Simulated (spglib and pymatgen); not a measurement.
Space group Fm-3m (No. 225); a = b = c = 7.993 Å, α = β = γ = 90.00°

```tsv
atom	site	symmetry	x	y	z
Sr	8c	-43m	0.2500	0.2500	0.2500
Ta	4b	m-3m	0.5000	0.5000	0.5000
Cr	4a	m-3m	0.0000	0.0000	0.0000
O	24e	4m.m	0.0000	0.0000	0.2509
```

Describe the stacking of atomic layers parallel to (001) and the surface mesh of an ideal cut.

Surface mesh 5.652 Å × 5.652 Å, angle 90.0°, area 31.95 Å². The stacking repeats (up to a lateral shift) every 3.997 Å. Layers (atoms within 0.1 Å grouped), per mesh:

```
layer  height (Å)     atoms  formal charge  gap to next (Å)
-----  ----------  --------  -------------  ---------------
1            0.01    O2 Sr2              0             2.00
2            2.01  Cr O4 Ta              0             2.00
```

With formal charges Sr +2, Ta +5, Cr +3, O -2: every layer is neutral, Tasker type I (non-polar).

Structure: Materials Project mp-31624, relaxed with DFT. Analysis: spglib and pymatgen, 0.01 Å.
